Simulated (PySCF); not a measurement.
Level of theory: B3LYP-D3(BJ)/def2-TZVP (PySCF). All species are isolated molecules in the gas phase. One relaxed conformer stands for a flexible species; it need not be the lowest. B3LYP has the VWN-RPA correlation part, as in Gaussian. Excitations are Tamm–Dancoff values on a coarser integration grid. The basis has no diffuse functions, so Rydberg states are missing or too high.

Reference species (SMILES): `NC#CO` (neutral, multiplicity 1).

The S1 oscillator strength is 0.008. The T1 excitation (TDA) is 4.95 eV.

Changed species: `NC=C=O`.

**Question.** Give the shifts of the S1 oscillator strength and T1 excitation (TDA).

**Answer.** the S1 oscillator strength stays essentially unchanged; the T1 excitation (TDA) drops by 1.84 eV, to 3.11 eV.
